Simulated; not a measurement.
H4Si2, charge -1, doublet, at the geometry of the source list (a state made from the parent by changing its charge; the spin is typed, not shown lowest) (a gas-phase anion, which may not be bound at this level). Base run: HF/6-311G** in the program.

Input for the program:
Input for the program:
```yaml
crystal:
  periodic: [false, false, false]
  atoms:
    - {symbol: Si, position_ang: [-1.08440000, -0.03840000, -0.00870000]}
    - {symbol: Si, position_ang: [1.08440000, 0.03840000, 0.00870000]}
    - {symbol: H, position_ang: [-1.95470000, 1.12440000, -0.08410000]}
    - {symbol: H, position_ang: [-1.87120000, -1.26040000, 0.04670000]}
    - {symbol: H, position_ang: [1.95470000, -1.12440000, 0.08400000]}
    - {symbol: H, position_ang: [1.87120000, 1.26040000, -0.04670000]}
basis:
  gaussian:
    orbitals: 6-311G__.json
hamiltonian:
  xc: hf
total_charge: -1
magnetization: {spin_polarized: true, initial_magnetization: 1}
```
The basis file holds 6-311G** in the JSON format of the Basis Set Exchange.

Each row names what was changed in the base input (with any setting that the change needs).

| change | ΔE vs base (kcal/mol) |
|---|---|
| base | 0.000 |
| point_charge = charge:0.5 position_ang:0.304, -4.6752, 2.3835 | -30.19 |
| lower_state_search = full | 0.000 |
| fitting.mean_field = cc-pVTZ-JKFIT | 0.038 |
| forces = on | -0.001 |
| lower_state_search = light | 0.000 |
| point_charge = charge:1.0 position_ang:3.6474, -2.6268, -2.7255 | -68.2 |
| lower_state_search = off | 0.000 |
| fitting.mean_field = def2-universal-JKFIT | 0.005 |
| point_charge = charge:-1.0 position_ang:2.8424, 4.3882, -0.5443 | 58.39 |
| nuclear_model = gaussian | 0.217 |

A gas-phase anion may not be bound at this level; its values then depend on the basis.
